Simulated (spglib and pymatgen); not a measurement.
# Rb$_{2}$Mn$_{3}$Se$_{4}$ in Ibam

Space group Ibam (No. 72); a = 6.2046 Å, b = 11.8567 Å, c = 14.2410 Å, α = β = γ = 90.00°

```json
[
 {"atom": "Rb", "site": "8j", "symmetry": "..m", "x": "0.2637", "y": "0.3788", "z": "0.0000"},
 {"atom": "Mn", "site": "8g", "symmetry": ".2.", "x": "0.0000", "y": "0.2272", "z": "0.2500"},
 {"atom": "Mn", "site": "4b", "symmetry": "222", "x": "0.0000", "y": "0.5000", "z": "0.2500"},
 {"atom": "Se", "site": "16k", "symmetry": "1", "x": "0.2780", "y": "0.1328", "z": "0.1454"}
]
```

Task: Expand the sites to the full conventional cell.

Result: 36 atoms, in fractional coordinates:

| atom | x | y | z |
|---|---|---|---|
| Rb | 0.2363 | 0.1212 | 0.5000 |
| Rb | 0.2363 | 0.8788 | 0.0000 |
| Rb | 0.2637 | 0.3788 | 0.0000 |
| Rb | 0.2637 | 0.6212 | 0.5000 |
| Rb | 0.7363 | 0.3788 | 0.5000 |
| Rb | 0.7363 | 0.6212 | 0.0000 |
| Rb | 0.7637 | 0.1212 | 0.0000 |
| Rb | 0.7637 | 0.8788 | 0.5000 |
| Mn | 0.0000 | 0.2272 | 0.2500 |
| Mn | 0.0000 | 0.2272 | 0.7500 |
| Mn | 0.0000 | 0.7728 | 0.2500 |
| Mn | 0.0000 | 0.7728 | 0.7500 |
| Mn | 0.5000 | 0.2728 | 0.2500 |
| Mn | 0.5000 | 0.2728 | 0.7500 |
| Mn | 0.5000 | 0.7272 | 0.2500 |
| Mn | 0.5000 | 0.7272 | 0.7500 |
| Mn | 0.0000 | 0.5000 | 0.2500 |
| Mn | 0.0000 | 0.5000 | 0.7500 |
| Mn | 0.5000 | 0.0000 | 0.2500 |
| Mn | 0.5000 | 0.0000 | 0.7500 |
| Se | 0.2220 | 0.3672 | 0.3546 |
| Se | 0.2220 | 0.3672 | 0.6454 |
| Se | 0.2220 | 0.6328 | 0.1454 |
| Se | 0.2220 | 0.6328 | 0.8546 |
| Se | 0.2780 | 0.1328 | 0.1454 |
| Se | 0.2780 | 0.1328 | 0.8546 |
| Se | 0.2780 | 0.8672 | 0.3546 |
| Se | 0.2780 | 0.8672 | 0.6454 |
| Se | 0.7220 | 0.1328 | 0.3546 |
| Se | 0.7220 | 0.1328 | 0.6454 |
| Se | 0.7220 | 0.8672 | 0.1454 |
| Se | 0.7220 | 0.8672 | 0.8546 |
| Se | 0.7780 | 0.3672 | 0.1454 |
| Se | 0.7780 | 0.3672 | 0.8546 |
| Se | 0.7780 | 0.6328 | 0.3546 |
| Se | 0.7780 | 0.6328 | 0.6454 |

The structure is the DFT-relaxed one (GGA, GGA+U or r2SCAN) of Materials Project entry mp-4052. (spglib and pymatgen; tolerance 0.01 Å.)
